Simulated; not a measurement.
Molecule: SiBr3, net charge 0, doublet state. It need not be the lowest isomer of its formula. 
Coordinates optimised at B3LYP-D3(BJ)/def2-TZVP:
```xyz
4

Si     0.0075    -0.0344     0.6428
Br    -1.2014    -1.7323    -0.1648
Br     2.1048    -0.1642    -0.1192
Br    -0.9064     1.9102     0.0268
```
Charge 0, spin multiplicity 2.

Quantity: atomisation energy (electronic, to ground-state atoms), in kcal/mol. Cores are frozen in the correlated levels unless marked. Open shells are spin-unrestricted. No spin-orbit coupling. Frozen are the shells of the preceding noble gas and the d and f shells that filled before the atom's block. Non-relativistic. The coupled-cluster limit lacks core correlation, which all-electron functionals hold. CBS(X,Y): correlation extrapolated as X^-3; Hartree-Fock from the larger set. The bracket is a focal-point correction in the basis named.

| level | program | atomisation energy (kcal/mol) |
|---|---|---|
| HF/def2-TZVPP | unnamed code | 163.7 |
| PBE-D3(BJ)/def2-TZVPD | unnamed code + dftd3 | 246.7 |
| B3LYP-D3(BJ)/def2-TZVPD | unnamed code + dftd3 | 232.5 |
| r2SCANh/def2-TZVPD | unnamed code | 242.2 |
| B2GP-PLYP-D3(BJ)/def2-TZVPD | unnamed code + dftd3 | 234.6 |
| B2PLYP/def2-TZVPD | unnamed code | 226.9 |
| PBE-QIDH/def2-TZVPD | unnamed code | 237.2 |
| RI-MP2/def2-TZVPPD | unnamed code | 235.6 |
| SCS-MP2/def2-SVPD | unnamed code | 209.7 |
| SCS-MP2/def2-TZVPP | unnamed code | 224.0 |
| CCSD/STO-3G | unnamed code | 236.4 |
| CCSD/6-31G* | unnamed code | 197.7 |
| CCSD(T)/def2-TZVPPD | unnamed code | 222.3 |
| RI-MP2/CBS(def2-TZVPP,def2-QZVPP)+[CCSD(T)-MP2]/def2-TZVPP | unnamed code | 233.2 |
| RI-MP2/CBS(def2-TZVPPD,def2-QZVPPD)+[CCSD(T)-MP2]/def2-TZVPPD | unnamed code | 233.0 |
